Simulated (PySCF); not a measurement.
Gas-phase reaction: WF₄NH + 2 F + H₂ = WF₆ + NH₃

Method: PySCF energies plus ideal-gas RRHO corrections (1 bar). † marks an energy on the PBE0/def2-TZVP geometry and frequencies; other levels use their own. MP2 freezes the core. Open shells (unrestricted): F (multiplicity 2); the rest are closed-shell singlets. Spin-orbit splitting is ignored; it lowers the true energy and changes the entropy of F. W: scalar-relativistic def2 core potential, no spin-orbit coupling. WF₄NH: computed as isolated molecules; such fragments, hydroxides, amides, oligomers or adducts are transient or little studied in the gas. MP2 isn't extrapolated to the basis-set limit.

LDA/def2-TZVP† gives ΔH°(298 K) = -1025 kJ.

Task: What do MP2/def2-TZVPP†, PBE/def2-SVP, ωB97X-V/def2-TZVP† give?

Result: MP2/def2-TZVPP†: -805 kJ; PBE/def2-SVP: -878 kJ; ωB97X-V/def2-TZVP†: -819 kJ. For scale, ΔH°(298 K) is -1025 kJ at this level, -817 kJ at ωB97M-V/def2-TZVP†, and runs from -1073 to -537 kJ over the 17 levels computed.
